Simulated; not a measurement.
# Habitual settings against a tight run: Li3Ca (P1, 4 atoms in the cell)

Self-consistent single point.

```
CELL_PARAMETERS angstrom
     -2.33244     2.33244     4.89049
      2.33244    -2.33244     4.89049
      2.33244     2.33244    -4.89049
ATOMIC_POSITIONS crystal
  Li 0.74822 0.24907 0.50031
  Li 0.24451 0.75008 0.50097
  Li 0.50484 0.50066 0.00140
  Ca 0.00244 0.00020 0.99732
```

Method: PBEsol, default PAW files made with PBE (plane waves).

Base settings: basis.ecutwfc = 420 eV; kpoints.mp_grid.grid = 9 9 12; hamiltonian.xc = pbesol; hamiltonian.pseudopotentials = {kind: paw} (the program's default PAW files); scf.occupations.method = gaussian; scf.occupations.width = 0.1 eV.

Tight run (finer mesh or higher cutoff; not a proven limit): basis.ecutwfc: 420 eV → 590 eV; kpoints.mp_grid.grid: 9 9 12 → 13 13 17; scf.convergence.dr2_threshold: default (1e-07 eV) → 1e-09 eV. It gave Fermi level (on the code's own zero) 2.41 eV; pressure -0.41 GPa; largest force (vector length) 0.118 eV/Å.

Quick runs, as changes from the base:
- A: the base itself
- B: basis.ecutwfc: 420 eV → 210 eV; kpoints.mp_grid.grid: 9 9 12 → 4 4 4; kpoints.mp_grid.shift: default → 0.5 0.5 0.5
- C: basis.ecutwfc: 420 eV → 250 eV; kpoints.mp_grid.grid: 9 9 12 → 3 3 3; hamiltonian.xc: pbesol → lda [LDA (PW92)]
- D: basis.ecutwfc: 420 eV → 210 eV; kpoints.mp_grid.grid: 9 9 12 → 8 8 8; hamiltonian.xc: pbesol → lda [LDA (PW92)]
- E: basis.ecutwfc: 420 eV → 335 eV; kpoints.mp_grid.grid: 9 9 12 → 6 6 6
- F: basis.ecutwfc: 420 eV → 335 eV; kpoints.mp_grid.grid: 9 9 12 → 2 2 2

Energies are extrapolated to zero smearing width, which holds to low order in the width alone.

Dashes: energy of C, D, another energy zero.

† marks runs with another functional, U, potentials or spin treatment: their distance from the tight run is not a convergence error alone.

The count of work is k-points × plane waves × bands × iterations; it is no time. 

Pressures in the table are the program's without its Pulay estimate, at a fixed set of plane waves; the tight run's value above holds the estimate.

The starting cell comes from a database of computed structures (which also holds hypothetical and non-ambient phases and stackings), without a prior relaxation at this level. Its atoms were displaced at random from the sites of space group no. 139.

| run | energy less tight (meV/atom) | pressure less tight (GPa) | largest miss in a force vector (eV/Å) | count of work / tight |
|---|---|---|---|---|
| A | 0.4 | 0.00 | 0.001 | 0.15 |
| B | 358.6 | -11.41 | 0.007 | 0.0040 |
| C† | – | -3.53 | 0.009 | 0.0020 |
| D† | – | -12.48 | 0.016 | 0.028 |
| E | -0.6 | -0.11 | 0.001 | 0.024 |
| F | -4.1 | -0.62 | 0.003 | 0.0017 |

Among the runs at the tight run's level, the energy misses run from 0.4 to 358.6 meV/atom.

Keys are those of the program.
